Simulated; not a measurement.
Dissociation curve of GaBe (anion, charge -1), lowest triplet found (which spin is the ground state isn't settled by this scan).

- ROHF/aug-cc-pVDZ
- ROMP2 = MP2 on ROHF/aug-cc-pVDZ, cores with 3d frozen
- ROCCSD = CCSD on ROHF/aug-cc-pVDZ, cores with 3d frozen
- ROCCSD(T) = CCSD(T) on ROHF/aug-cc-pVDZ, cores with 3d frozen
- UHF/aug-cc-pVDZ
- UMP2 = MP2 on UHF/aug-cc-pVDZ, cores with 3d frozen
- UCCSD = CCSD on UHF/aug-cc-pVDZ, cores with 3d frozen
- UCCSD(T) = CCSD(T) on UHF/aug-cc-pVDZ, cores with 3d frozen run with an electronic-structure code
- MRCISD+Q = unnamed code with FIC MRCISD+Q on CASSCF(6,8)/aug-cc-pVDZ, cores with 3d frozen
- ROCCSDT = CCSDT on ROHF/aug-cc-pVDZ, cores with 3d frozen
- UCCSDT = CCSDT on UHF/aug-cc-pVDZ, cores with 3d frozen
- UCCSDT(Q) = CCSDT(Q) on UHF/aug-cc-pVDZ, cores with 3d frozen
- UKS-PBE = unrestricted PBE/aug-cc-pVDZ
- UKS-PBE0 = unrestricted PBE0/aug-cc-pVDZ
- FCI = unnamed code with full CI/aug-cc-pVDZ, cores with 3d frozen

All curves are set to zero at 2.34 Å and compared with full CI in the same basis at 2.34, 2.48, 2.61, 2.76, 2.93 Å.

**Question.** Order the methods by the spread of their error (largest minus smallest) over these points.

**Answer.** UCCSDT has the smallest spread and ROCCSD the largest. In order (kJ/mol): UCCSDT 5.09, UCCSD(T) 5.15, UKS-PBE0 5.48, MRCISD+Q 5.59, UCCSDT(Q) 5.96, UKS-PBE 7.24, UMP2 11.90, UCCSD 14.18, UHF 14.65, ROHF 25.50, ROMP2 26.03, ROCCSDT 26.34, ROCCSD(T) 26.53, ROCCSD 29.35.

Errors against full CI at some of the points (kJ/mol):

```
method     2.93 Å
---------  ------
UCCSDT       -0.7
UCCSD(T)     -5.1
UKS-PBE0      0.4
MRCISD+Q      0.6
UCCSDT(Q)     0.9
UKS-PBE       6.4
UMP2        -10.6
UCCSD       -14.2
UHF         -11.7
ROHF        -25.5
ROMP2       -26.0
ROCCSDT     -26.3
ROCCSD(T)   -26.5
ROCCSD      -29.4
```

The scan ran from 1.57 to 7.41 Å; beyond the distances shown full CI changes its symmetry label. Where the anion isn't bound against loss of the electron, the finite basis alone holds it. The T1 diagnostic of CCSD on the restricted reference of ROMP2, ROCCSD, ROCCSD(T), ROCCSDT exceeds 0.045 at 2.14 to 2.48 Å. At the minimum ROCCSD, ROCCSD(T), ROCCSDT lies far from FCI: another state is possible. The unrestricted solution behind UHF, UMP2, UCCSD, UCCSD(T), UCCSDT, UCCSDT(Q) changes between 2.61 and 2.76 Å, which can leave a kink. The unrestricted determinant behind UHF, UMP2, UCCSD, UCCSD(T), UCCSDT, UCCSDT(Q) is spin-contaminated at 1.57 to 2.93 Å (<S²> up to 2.8, against 2.00 for a pure triplet). The natural occupations jump between 2.61 and 2.76 Å in the active space behind MRCISD+Q. The unrestricted determinant behind UKS-PBE is spin-contaminated at 1.57 Å (<S²> up to 2.1, against 2.00 for a pure triplet). The unrestricted determinant behind UKS-PBE0 is spin-contaminated at 1.57 to 2.34 Å (<S²> up to 2.3, against 2.00 for a pure triplet).
